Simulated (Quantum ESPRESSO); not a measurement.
```yaml
crystal:
  lattice:
    - [0.00000, 4.01745, 4.01745]
    - [4.01745, 0.00000, 4.01745]
    - [4.01745, 4.01745, 0.00000]
  atoms:
    - { symbol: Na, position: [0.25000, 0.25000, 0.25000] }
    - { symbol: Na, position: [0.75000, 0.75000, 0.75000] }
    - { symbol: Li, position: [0.50000, 0.50000, 0.50000] }
    - { symbol: Sc, position: [0.00000, 0.00000, 0.00000] }
    - { symbol: F, position: [0.25042, 0.25042, 0.74958] }
    - { symbol: F, position: [0.74958, 0.74958, 0.25042] }
    - { symbol: F, position: [0.74958, 0.25042, 0.25042] }
    - { symbol: F, position: [0.25042, 0.74958, 0.74958] }
    - { symbol: F, position: [0.25042, 0.74958, 0.25042] }
    - { symbol: F, position: [0.74958, 0.25042, 0.74958] }
```
The geometry is a computed Materials Project entry, not a measured one. It is Na2LiScF6 in Fm-3m; whether this form has been observed was not checked. Stability against distortions was not tested. The run has no spin polarisation.

A lattice sum over point charges, one formal value an element (Na +1, Li +1, Sc +3, F -1), with no Sternheimer factor, costs far less than a self-consistent run. Taken along the main axis of each site's self-consistent tensor, it gives:

```csv
site,"V along that axis, point charges (a.u.)"
"F (atoms 5, 6, 7, 8, 9, 10)",0.097
```

### Question
How do the values of PBE PAW (JTH datasets; density from pw.x of a modified build of Quantum ESPRESSO, gradients reconstructed from it by a script) compare?

### Answer
| site | Vzz, PAW (a.u.) | PAW over point charges |
|---|---|---|
| F | 0.179 | 1.8 |
  Cores are frozen. Against all-electron runs on small test molecules, this scheme's |Vzz| missed by −6 to +4 % (−29 % in KF) on F.
